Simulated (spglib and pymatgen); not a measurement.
TmBi in Fm-3m

Space group Fm-3m (No. 225); a = b = c = 6.2401 Å, α = β = γ = 90.00°

| atom | site | symmetry | x | y | z |
|---|---|---|---|---|---|
| Tm | 4b | m-3m | 0.5000 | 0.5000 | 0.5000 |
| Bi | 4a | m-3m | 0.0000 | 0.0000 | 0.0000 |

All Bi atoms are moved by 0.15 Å along [111], the rest is kept.

### Question
What space group results, and how do the sites split?

### Answer
Trigonal, point group 3m (order 6, from 48), Pearson symbol hR2. Sites in one of the equivalent settings:

Space group R3m, hexagonal axes (No. 160); a = 4.4124 Å, b = 4.4124 Å, c = 10.8081 Å, α = 90.00°, β = 90.00°, γ = 120.00°

```
atom  site  symmetry       x       y       z
----  ----  --------  ------  ------  ------
Tm      3a        3m  0.0000  0.0000  0.5000
Bi      3a        3m  0.0000  0.0000  0.9861
```

Coordinates from mp-23234 of the Materials Project (computed, not measured). Analysis: spglib and pymatgen, 0.01 Å.
